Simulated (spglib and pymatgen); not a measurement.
Li2TeO3 structure problem

```yaml
crystal:
  lattice:
    - [2.55666, -4.71884, 0.00000]
    - [2.55666, 4.71884, 0.00000]
    - [-0.60745, 0.00000, 7.59837]
  atoms:
    - { symbol: Li, position: [0.95451, 0.63925, 0.38182] }
    - { symbol: Li, position: [0.04549, 0.36075, 0.61818] }
    - { symbol: Li, position: [0.36075, 0.04549, 0.61818] }
    - { symbol: Li, position: [0.63925, 0.95451, 0.38182] }
    - { symbol: Te, position: [0.26844, 0.26844, 0.21505] }
    - { symbol: Te, position: [0.73156, 0.73156, 0.78495] }
    - { symbol: O, position: [0.02473, 0.32493, 0.35652] }
    - { symbol: O, position: [0.97527, 0.67507, 0.64348] }
    - { symbol: O, position: [0.67507, 0.97527, 0.64348] }
    - { symbol: O, position: [0.32493, 0.02473, 0.35652] }
    - { symbol: O, position: [0.62999, 0.62999, 0.26459] }
    - { symbol: O, position: [0.37001, 0.37001, 0.73541] }
```

### Question
Give the reciprocal lattice vectors (with 2π) and the volume of the Brillouin zone.

### Answer
rows in 1/Å:
```
 1.2288  -0.6658   0.0982
 1.2288   0.6658   0.0982
 0.0000   0.0000   0.8269
```

Zone volume 1.353 Å⁻³.

### Question
Reduce the Γ-centred 6×6×4 Monkhorst–Pack mesh by symmetry and time reversal: how many points are left?

### Answer
47 of 144.

Structure: Materials Project mp-865750, relaxed with DFT. By spglib and pymatgen, symprec 0.01 Å.
